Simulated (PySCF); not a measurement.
Computed IR spectrum (relative IR intensity) of a molecule C₄H₄Cl₂. Geometry optimised at PBE-D3(BJ)/def2-SVP. One conformer was computed; it need not be the lowest. Level of theory: PBE-D3(BJ)/def2-SVP run with PySCF. Frequencies are harmonic and unscaled.

Lines under 2 % of the strongest are left out, and lines within 2 cm⁻¹ are merged.

```json
[
 {"ν (cm⁻¹)": "328", "relative intensity": "5.5"},
 {"ν (cm⁻¹)": "703", "relative intensity": "90"},
 {"ν (cm⁻¹)": "856", "relative intensity": "100"},
 {"ν (cm⁻¹)": "1031", "relative intensity": "82"},
 {"ν (cm⁻¹)": "1322", "relative intensity": "33"},
 {"ν (cm⁻¹)": "1598", "relative intensity": "87"},
 {"ν (cm⁻¹)": "3110", "relative intensity": "4.8"}
]
```

Q: Which molecule gave these data?
(A) CC=C=C(Cl)Cl
(B) C#CCC(Cl)Cl
(C) C=C=CC(Cl)Cl
(D) C=C(Cl)C(=C)Cl

A: D, C=C(Cl)C(=C)Cl
